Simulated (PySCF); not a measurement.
Gas-phase reaction: 2 BH + N2 + 4 HCl → 2 BCl2NH2 + H2

Method: PySCF energies plus ideal-gas RRHO corrections (1 bar). † marks an energy on the PBE0/def2-TZVP geometry and frequencies; other levels use their own. MP2 freezes the core. 6-31G* has spherical d functions here. All species are closed-shell singlets. B3LYP is the form with VWN-RPA correlation. BCl2NH2: computed as isolated molecules; such fragments, hydroxides, amides, oligomers or adducts are transient or little studied in the gas. MP2 isn't extrapolated to the basis-set limit.

MP2/def2-SVP† gives ΔH°(298 K) = -1418 kJ.

**Question.** What do B3LYP/6-31G*, BLYP/def2-TZVP†, ωB97X-V/def2-TZVP† give?

**Answer.** B3LYP/6-31G*: -1410 kJ; BLYP/def2-TZVP†: -1309 kJ; ωB97X-V/def2-TZVP†: -1387 kJ. For scale, ΔH°(298 K) is -1418 kJ at this level, -1381 kJ at ωB97M-V/def2-TZVP†, and runs from -1648 to -1196 kJ over the 20 levels computed.
